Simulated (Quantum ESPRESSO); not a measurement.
# Collinear magnetic orders of MnVAs with Quantum ESPRESSO

A self-consistent run ends on one state, which hangs on the start. Several orders of MnVAs are started in Quantum ESPRESSO and their energies compared.

Method: PBE; plane waves with GBRV 1.5 PBE potentials, no spin-orbit coupling, in Quantum ESPRESSO 7.5.

**1. Starting point**

It takes space group P4/nmm (No. 129, tetragonal). The conventional cell has a = 3.722 Å, b = 3.722 Å, c = 6.483 Å, α = 90.00°, β = 90.00°, γ = 90.00°. Mn has 5 As at 2.44 to 2.68 Å nearest. Nearest to V lie 4 As at 2.57 Å and 4 V at 2.63 Å. Nearest to As lie 5 Mn at 2.44 to 2.68 Å and 4 V at 2.57 Å. Farther neighbours are not listed.

As a file:

```
CELL_PARAMETERS angstrom
3.72200 0.00000 0.00000
0.00000 3.72200 0.00000
0.00000 0.00000 6.48300
ATOMIC_POSITIONS crystal
Mn 0.00000 0.50000 0.35100
Mn 0.50000 0.00000 0.64900
V 0.00000 0.00000 0.00000
V 0.50000 0.50000 0.00000
As 0.00000 0.50000 0.72700
As 0.50000 0.00000 0.27300
```

The cell comes from the Crystallography Open Database.

**2. Run 1 (ferro ++)**

The signs are those of the starting moments on the seeded atoms, the atoms that are given a moment.

ASE passes magmoms on as starting_magnetization. pw.x reads values of 1 or more as Bohr magnetons; where all are smaller, it reads them as fractions of the valence charge.

pw.py reads:

```python
from ase import Atoms
from ase.calculators.espresso import Espresso, EspressoProfile

atoms = Atoms(['Mn', 'Mn', 'V', 'V', 'As', 'As'],
    cell=[[3.722, 0.0, 0.0],
         [0.0, 3.722, 0.0],
         [0.0, 0.0, 6.483]],
    scaled_positions=[[0.0, 0.5, 0.351],
         [0.5, 0.0, 0.649],
         [0.0, 0.0, 0.0],
         [0.5, 0.5, 0.0],
         [0.0, 0.5, 0.727],
         [0.5, 0.0, 0.273]],
    pbc=True,
    magmoms=[3.5, 3.5, 0.0, 0.0, 0.0, 0.0])
input_data = {
    'control': {'calculation': 'scf', 'prefix': 'pwscf', 'outdir': './tmp', 'disk_io': 'nowf'},
    'system': {'ecutwfc': 40.0, 'ecutrho': 280.0, 'nbnd': 47, 'occupations': 'smearing', 'smearing': 'fd', 'degauss': 0.00734986, 'nspin': 2},
    'electrons': {'conv_thr': 1.2e-08, 'electron_maxstep': 150, 'mixing_beta': 0.3},
}
atoms.calc = Espresso(
    profile=EspressoProfile(command='mpirun -n 2 pw.x -nk 2', pseudo_dir='pseudo'),
    pseudopotentials={'Mn': 'mn_pbe_v1.5.uspp.F.UPF', 'V': 'v_pbe_v1.4.uspp.F.UPF', 'As': 'as_pbe_v1.uspp.F.UPF'},
    input_data=input_data,
    kpts=(8, 8, 4),
    koffset=(0, 0, 0))
atoms.get_potential_energy()
energy = atoms.calc.results['free_energy']
print(f'free energy: {energy:.6f} eV')
print('site moments (muB):', atoms.get_magnetic_moments().round(3))
```

Launch:

```console
> OMP_NUM_THREADS=1 python3 pw.py > pw.log
```

Log:

```text
free energy: -10792.256309 eV
site moments (muB): [ 3.242  3.242 -0.032 -0.032 -0.012 -0.012]

--- espresso.pwo ---
Program PWSCF v.7.5 starts

Warning: card &CELL ignored
Warning: card &FCP ignored
Warning: card &RISM ignored

     Message from routine setup:
     using ibrav=0 with symmetry is DISCOURAGED, use correct ibrav instead

     K-points division:     npool     =       2
     Subspace diagonalization in iterative solution of the eigenvalue problem:

     G-vector sticks info
     --------------------
     sticks:   dense  smooth     PW     G-vecs:    dense   smooth      PW
     Sum        1101     633    193                47925    20697    3539

     Using Slab Decomposition

     bravais-lattice index     =            0
     lattice parameter (alat)  =       7.0336  a.u.
     unit-cell volume          =     606.0736 (a.u.)^3
     number of atoms/cell      =            6
     number of atomic types    =            3
     number of electrons       =        66.00
     number of Kohn-Sham states=           47
     kinetic-energy cutoff     =      40.0000  Ry
     charge density cutoff     =     280.0000  Ry
     scf convergence threshold =      1.2E-08
     mixing beta               =       0.3000
     number of iterations used =            8  plain     mixing
     Exchange-correlation= SLA  PW   PBE  PBE
                           (   1   4   3   4   0   0   0)

     celldm(1)=   7.033561  celldm(2)=   0.000000  celldm(3)=   0.000000
     celldm(4)=   0.000000  celldm(5)=   0.000000  celldm(6)=   0.000000

     crystal axes: (cart. coord. in units of alat)
               a(1) = (   1.000000   0.000000   0.000000 )
               a(2) = (   0.000000   1.000000   0.000000 )
               a(3) = (   0.000000   0.000000   1.741805 )

     reciprocal axes: (cart. coord. in units 2 pi/alat)
               b(1) = (  1.000000  0.000000  0.000000 )
               b(2) = (  0.000000  1.000000  0.000000 )
               b(3) = (  0.000000  0.000000  0.574117 )

     PseudoPot. # 1 for Mn read from file:
     mn_pbe_v1.5.uspp.F.UPF
     Pseudo is Ultrasoft + core correction, Zval = 15.0
     Generated by new atomic code, or converted to UPF format
     Using radial grid of  859 points,  6 beta functions with:
                l(1) =   0
                l(2) =   0
                l(3) =   1
                l(4) =   1
                l(5) =   2
                l(6) =   2
     Q(r) pseudized with  8 coefficients,  rinner =    0.950   0.950   0.950
                                                       0.950   0.950

     PseudoPot. # 2 for V  read from file:
     v_pbe_v1.4.uspp.F.UPF
     Pseudo is Ultrasoft + core correction, Zval = 13.0
     Generated by new atomic code, or converted to UPF format
     Using radial grid of  853 points,  6 beta functions with:
                l(1) =   0
                l(2) =   0
                l(3) =   1
                l(4) =   1
                l(5) =   2
                l(6) =   2
     Q(r) pseudized with  8 coefficients,  rinner =    1.100   1.100   1.100
                                                       1.100   1.100

     PseudoPot. # 3 for As read from file:
     as_pbe_v1.uspp.F.UPF
     Pseudo is Ultrasoft + core correction, Zval =  5.0
     Generated by new atomic code, or converted to UPF format
     Using radial grid of  875 points,  6 beta functions with:
                l(1) =   0
                l(2) =   0
                l(3) =   1
                l(4) =   1
                l(5) =   2
                l(6) =   2
     Q(r) pseudized with  8 coefficients,  rinner =    1.300   1.300   1.300
                                                       1.300   1.300

     atomic species   valence    mass     pseudopotential
     Mn               15.00    54.93804     Mn( 1.00)
     V                13.00    50.94150     V ( 1.00)
     As                5.00    74.92159     As( 1.00)

     Starting magnetic structure
     atomic species   magnetization
     Mn              0.233
     V               0.000
     As              0.000

     16 Sym. Ops., with inversion, found ( 8 have fractional translation)

   Cartesian axes

     site n.     atom                  positions (alat units)
         1        Mn     tau(   1) = (   0.0000000   0.5000000   0.6113737  )
         2        Mn     tau(   2) = (   0.5000000   0.0000000   1.1304318  )
         3        V      tau(   3) = (   0.0000000   0.0000000   0.0000000  )
         4        V      tau(   4) = (   0.5000000   0.5000000   0.0000000  )
         5        As     tau(   5) = (   0.0000000   0.5000000   1.2662926  )
         6        As     tau(   6) = (   0.5000000   0.0000000   0.4755129  )

     number of k points=    45  Fermi-Dirac smearing, width (Ry)=  0.0073
                       cart. coord. in units 2pi/alat
        k(    1) = (   0.0000000   0.0000000   0.0000000), wk =   0.0039062
        k(    2) = (   0.0000000   0.0000000   0.1435292), wk =   0.0078125
        k(    3) = (   0.0000000   0.0000000  -0.2870585), wk =   0.0039062
        k(    4) = (   0.0000000   0.1250000   0.0000000), wk =   0.0156250
        k(    5) = (   0.0000000   0.1250000   0.1435292), wk =   0.0312500
        [... 40 further k-points ...]

     Dense  grid:    47925 G-vectors     FFT dimensions: (  40,  40,  72)

     Smooth grid:    20697 G-vectors     FFT dimensions: (  30,  30,  50)

     Check: negative core charge=   -0.000023
     Generating pointlists ...
     new r_m :   0.2702 (alat units)  1.9001 (a.u.) for type    1
     new r_m :   0.2846 (alat units)  2.0020 (a.u.) for type    2
     new r_m :   0.2702 (alat units)  1.9001 (a.u.) for type    3

     Initial potential from superposition of free atoms

     starting charge      64.9969, renormalised to      66.0000

     negative rho (up, down):  1.167E-03 1.168E-03
     Starting wfcs are   54 randomized atomic wfcs

     Self-consistent Calculation

     iteration #  1     ecut=    40.00 Ry     beta= 0.30
     Davidson diagonalization with overlap
     ethr =  1.00E-02,  avg # of iterations =  2.4

     negative rho (up, down):  1.370E-03 1.358E-03

     total energy              =    -792.85267370 Ry
     estimated scf accuracy    <       1.36161473 Ry

     total magnetization       =     6.21 Bohr mag/cell
     absolute magnetization    =     6.65 Bohr mag/cell

     iteration #  2     ecut=    40.00 Ry     beta= 0.30
     Davidson diagonalization with overlap
     ethr =  2.06E-03,  avg # of iterations =  2.3

     negative rho (up, down):  1.298E-03 1.277E-03

     total energy              =    -792.09048472 Ry
     estimated scf accuracy    <      17.51982448 Ry

     total magnetization       =     4.74 Bohr mag/cell
     absolute magnetization    =     5.57 Bohr mag/cell

     iteration #  3     ecut=    40.00 Ry     beta= 0.30
     Davidson diagonalization with overlap
     ethr =  2.06E-03,  avg # of iterations =  2.0

     negative rho (up, down):  1.319E-03 1.292E-03

     total energy              =    -793.16152533 Ry
     estimated scf accuracy    <       1.57475470 Ry

     total magnetization       =     5.84 Bohr mag/cell
     absolute magnetization    =     6.32 Bohr mag/cell

     [... further iterations left out ...]

     iteration # 12     ecut=    40.00 Ry     beta= 0.30
     Davidson diagonalization with overlap
     ethr =  1.02E-08,  avg # of iterations =  4.4

     negative rho (up, down):  1.352E-03 1.334E-03

     total energy              =    -793.21627705 Ry
     estimated scf accuracy    <       0.00000062 Ry

     total magnetization       =     6.76 Bohr mag/cell
     absolute magnetization    =     7.39 Bohr mag/cell

     iteration # 13     ecut=    40.00 Ry     beta= 0.30
     Davidson diagonalization with overlap
     ethr =  9.44E-10,  avg # of iterations =  4.2

     negative rho (up, down):  1.352E-03 1.334E-03

     total energy              =    -793.21627755 Ry
     estimated scf accuracy    <       0.00000005 Ry

     total magnetization       =     6.76 Bohr mag/cell
     absolute magnetization    =     7.39 Bohr mag/cell

     iteration # 14     ecut=    40.00 Ry     beta= 0.30
     Davidson diagonalization with overlap
     ethr =  6.84E-11,  avg # of iterations =  3.5

     negative rho (up, down):  1.353E-03 1.333E-03

     total energy              =    -793.21627759 Ry
     estimated scf accuracy    <       0.00000001 Ry

     total magnetization       =     6.76 Bohr mag/cell
     absolute magnetization    =     7.39 Bohr mag/cell

     iteration # 15     ecut=    40.00 Ry     beta= 0.30
     Davidson diagonalization with overlap
     ethr =  2.19E-11,  avg # of iterations =  2.9

     negative rho (up, down):  1.353E-03 1.333E-03

     Magnetic moment per site  (integrated on atomic sphere of radius R)
     atom   1 (R=0.270)  charge= 13.0771  magn=  3.2421
     atom   2 (R=0.270)  charge= 13.0771  magn=  3.2421
     atom   3 (R=0.285)  charge= 11.2101  magn= -0.0317
     atom   4 (R=0.285)  charge= 11.2101  magn= -0.0317
     atom   5 (R=0.270)  charge=  2.7447  magn= -0.0119
     atom   6 (R=0.270)  charge=  2.7447  magn= -0.0119

     End of self-consistent calculation

     [... lines left out ...]
     the Fermi energy is    13.9159 ev

!    total energy              =    -793.21627760 Ry
     estimated scf accuracy    <          1.9E-09 Ry
     smearing contrib. (-TS)   =      -0.01253342 Ry
     internal energy E=F+TS    =    -793.20374418 Ry

     The total energy is F=E-TS. E is the sum of the following terms:
     one-electron contribution =    -364.54144487 Ry
     hartree contribution      =     211.54765407 Ry
     xc contribution           =    -156.07480170 Ry
     ewald contribution        =    -484.13515168 Ry

     total magnetization       =     6.76 Bohr mag/cell
     absolute magnetization    =     7.39 Bohr mag/cell

     convergence has been achieved in  15 iterations

=------------------------------------------------------------------------------=
   JOB DONE.
=------------------------------------------------------------------------------=
```

Elapsed: 74 s, on 2 MPI ranks of Intel Xeon 6975P-C (Granite Rapids), shared host; peak memory 0.57 GiB; 2.4 min of CPU time.

Spin moment in the atom's sphere by atom:

```
atom  spin moment in the atom's sphere (μB)
 Mn1                                   3.24
 Mn2                                   3.24
  V3                                  -0.03
  V4                                  -0.03
 As5                                  -0.01
 As6                                  -0.01
```

Read from the output:

- smearing term TS: 0.1705 eV
- magnetization: 6.76 μB
- absolute magnetization: 7.39 μB
- final state: ferromagnetic

[end of part 1 of 2]

[Logs and program files are shortened in this print: banners, set-up blocks, solver, clock and traceback lines can be left out without a mark of their own.]

[Logs are printed without paths, hosts, clocks, repeated set-up lines and the standing remarks that a program may print on its own settings, such as how far it seeks lower states.]

[Hosts, paths, dates, database ids (printed as entryN), source tags and the programs' standing remarks are cut or masked in the printed files.]

[Where a cell is said to come from a database of computed structures, the database is the Materials Project.]
